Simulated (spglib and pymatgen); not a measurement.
Simulated powder pattern, Fe Kα, λ = 1.93735 Å (kinematic, ideal powder, no thermal factors, no anomalous dispersion; the 14 strongest lines at most, above 1 %, up to 2θ = 90°):

```
2θ (°)  I/Imax (%)
------  ----------
16.35           27
26.29           37
27.01           31
30.46           15
33.05           71
36.45           72
39.18          100
41.18           57
41.58           41
48.31           31
63.16           19
74.26           16
78.49           19
83.69           22
```

Question: Pick the candidate that matches the pattern.
(A) NaSc(SeO3)2, Pnma (No. 62), a = 13.0305 Å, b = 5.5720 Å, c = 8.2911 Å, α = β = γ = 90.00°
(B) NaFe(SeO3)2, Pnma (No. 62), a = 12.7620 Å, b = 5.4586 Å, c = 8.0535 Å, α = β = γ = 90.00°
(C) LiFe(SeO3)2, I-42d (No. 122), a = b = 10.8486 Å, c = 10.1569 Å, α = β = γ = 90.00°
(D) NaFe2(MoO4)3, P-1 (No. 2), a = 7.0653 Å, b = 7.0670 Å, c = 11.3554 Å, α = 80.05°, β = 84.03°, γ = 80.89°

Answer: B, NaFe(SeO3)2, Pnma (No. 62), a = 12.7620 Å, b = 5.4586 Å, c = 8.0535 Å, α = β = γ = 90.00°

Other candidates: NaSc(SeO3)2, DFT-relaxed, Materials Project mp-1194561; NaFe2(MoO4)3, DFT-relaxed, Materials Project mp-555752; LiFe(SeO3)2, DFT-relaxed, Materials Project mp-558555.

Coordinates from mp-880385 of the Materials Project (computed, not measured). Worked out with spglib and pymatgen to 0.01 Å.
